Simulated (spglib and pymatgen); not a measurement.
## MnSbSe₂Br: one structure

```
MnSbSe2Br
1.0
   10.10299     0.00000     0.00000
    0.00000     3.98378     0.00000
    0.00000     0.00000    13.01489
Mn Sb Se Br
4 4 8 4
Direct
  0.49265   0.75000   0.76284
  0.50735   0.25000   0.23716
  0.00735   0.25000   0.26284
  0.99265   0.75000   0.73716
  0.81468   0.25000   0.96206
  0.18532   0.75000   0.03794
  0.68532   0.75000   0.46206
  0.31468   0.25000   0.53794
  0.55402   0.25000   0.61932
  0.44598   0.75000   0.38068
  0.94598   0.75000   0.11932
  0.05402   0.25000   0.88068
  0.25167   0.75000   0.67652
  0.74833   0.25000   0.32348
  0.24833   0.25000   0.17652
  0.75167   0.75000   0.82348
  0.43095   0.25000   0.88729
  0.56905   0.75000   0.11271
  0.06905   0.75000   0.38729
  0.93095   0.25000   0.61271
```

**Question.** Give the reciprocal lattice vectors (with 2π) and the volume of the Brillouin zone.

**Answer.** rows in 1/Å:
```
0.6219  0.0000  0.0000
0.0000  1.5772  0.0000
0.0000  0.0000  0.4828
```

Zone volume 0.4735 Å⁻³.

**Question.** Reduce the Γ-centred 6×12×4 Monkhorst–Pack mesh by symmetry and time reversal: how many points are left?

**Answer.** 84 of 288.

The structure is the DFT-relaxed one (GGA, GGA+U or r2SCAN) of Materials Project entry mp-567478. (spglib and pymatgen; tolerance 0.01 Å.)
